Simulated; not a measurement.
A user runs the unnamed code on C (P6_3/mmc, 4 atoms in the cell) and asks whether the run is sound. The aim is a self-consistent single point with DFT, PBE, plane waves, PAW files.

Input:

Input for the unnamed code:
```yaml
# C
crystal:
  lattice:
    - [2.49393700, 0.00000000, 0.00000000]
    - [-1.24696800, 2.15981300, 0.00000000]
    - [0.00000000, 0.00000000, 7.88734300]
  atoms:
    - { symbol: C, position: [0.00000000, 0.00000000, 0.25000000] }
    - { symbol: C, position: [0.00000000, 0.00000000, 0.75000000] }
    - { symbol: C, position: [0.33333300, 0.66666700, 0.25000000] }
    - { symbol: C, position: [0.66666700, 0.33333300, 0.75000000] }
basis:
  ecutwfc: 60
kpoints:
  mp_grid: { grid: [10, 10, 3] }
hamiltonian:
  xc: pbe
  pseudopotentials: { paw: { folder: ./paw }, kind: paw }
scf:
  occupations: { method: cold, width: 0.1 }
output:
  forces: true
  eigenvalues: true
  stress: true
```

The program printed (abridged):

```
   [... lines left out ...]
WARN basis.ecutwfc = 60 eV is below the records' recommended cutoff, and the density's cutoff is lower with it unless basis.ecutrho_ratio is high enough to …
WARN dft: RAYON_NUM_THREADS=1 ignored (pool sized by the plan → 1); use --threads N
Pseudopotentials: kind: paw
Pseudopotential: C, paw, valence charge 4
Crystal: 4 atoms, lattice volume = 42.485 Å³
Basis set: ecut = 60 eV, 51 PW (Γ), exchange–correlation on 16×16×40 points (8 copies of the dense FFT grid, shifted against one another)
Bands: 12, of which v1, the nominal top of the filled ones, is band 8 counted from 1 (7 counted from 0)
Symmetry: 24 space group operations
Space group: P63/mmc (ITA 194), of the structure as read, at distance tolerance 3.5e-5 Å
k-points: 28 of 300
Initial density: superposition of atomic densities (chi_scale 0.1, normalization cell)
Initial wavefunctions: pseudopotential atomic-orbital guess
Eigensolver: davidson
Functional: x = pbe(κ = 0.804, μ = 0.2195149727645171), c = pbe(β = 0.06672455060314922)
SCF iter   1: F=—  HF=-939.574316 eV  |F-HF|=—  |Δ(HF+E_count)|=         —  Δρ=1.71e-1  dr2=7.81e0  ethr=3.10e-3  ⟨swp⟩=1.6  Hψ=1290  notcnv=0
all-band conjugate gradients solve this SCF's bands
preconditioner: auto → none
SCF iter   2: F=—  HF=-936.581253 eV  |F-HF|=—  |Δ(HF+E_count)|=    2.99e0  S|Δr|=   1.47e-3  Δρ=7.91e-2  dr2=1.38e0  ethr=3.10e-3  ⟨swp⟩=2.0  Hψ=893  notcnv=0
   [... lines left out ...]
SCF iter   6: F=—  HF=-935.842741 eV  |F-HF|=—  |Δ(HF+E_count)|=   2.17e-7  S|Δr|=    0.00e0  Δρ=8.77e-5  dr2=2.43e-6  ethr=3.19e-8  ⟨swp⟩=1.0  Hψ=336  notcnv=0
SCF iter   7: F=—  HF=-935.842741 eV  |F-HF|=—  |Δ(HF+E_count)|=   1.98e-7  S|Δr|=    0.00e0  Δρ=2.29e-5  dr2=1.67e-7  ethr=1.52e-8  ⟨swp⟩=1.0  Hψ=336  notcnv=0
SCF iter   8: F=-935.842741 eV  HF=-935.842741 eV  |F-HF|=4.81e-11  |Δ(HF+E_count)|=   1.51e-8  S|Δr|=    0.00e0  Δρ=1.33e-6  dr2=6.47e-10  ethr=6.25e-10  ⟨swp⟩=3.5  Hψ=1019  notcnv=0
SCF 1 converged in 8 iterations: F = -935.842741 eV  dr2 = 6.47e-10
Stability not checked (fill_not_monotonic)
Free energy (F): -935.842741 eV
Internal energy: -935.842741 eV  (E = F + TS)
E sigma→0 (E₀):  -935.842741 eV
Fermi energy:    8.994134 eV
--- Forces (eV/Å), atoms counted from 1 ---
  atom   1  C     -0.00000000     0.00000000     0.00000000
   [... zero for the other atoms too ...]
--- Stress (GPa, compression-positive) ---
      204.819146      -0.000000       0.000000
       -0.000000     204.819146      -0.000000
        0.000000      -0.000000     -15.224622
  P = ⅓ Tr σ = 131.4712 GPa (1314.712 kbar)
  The stress holds the Pulay correction. Without it, at fixed plane waves, as pw.x and ABINIT print it: P = -72.6219 GPa
```

Q: Is anything amiss in this input, and did it matter?

A: The run is not sound. The fault is this: a cutoff meant in Ry typed as a bare number, read as eV. A bare number is read in the key's own unit, and eV, Ry (13.6 eV) and Ha (27.2 eV) lie far apart, so the setting ends up far from the one that was meant. To fix it, convert the value to the unit that the key expects. The run converged in 8 iterations without an error; against the sound input the free energy goes up by 17.0 eV/atom and the pressure goes from -7.34 to 131.5 GPa. At a fixed set of plane waves, without the program's Pulay estimate, the pressure is -72.62 GPa against -7.62 GPa.

An input that runs soundly differs in these lines (not the only fix; some lines may just follow from the change or write a value another way):
```diff
-basis:
-  ecutwfc: 60
```

With that input, the run converged in 6 iterations: free energy E − TS (on the zero of these files) -1003.7474 eV; pressure -7.34 GPa (DFT, PBE, plane waves, PAW files).

On the sound input: the starting cell comes from a database of computed structures (which also holds hypothetical and non-ambient phases and stackings), without a prior relaxation at this level. Its lattice was rescaled by a random factor within 2.5 % of one. With a pressure of about -7 GPa the cell is away from its equilibrium volume at this level. The unnamed code's pressure includes its estimate of the finite-basis (Pulay) stress.
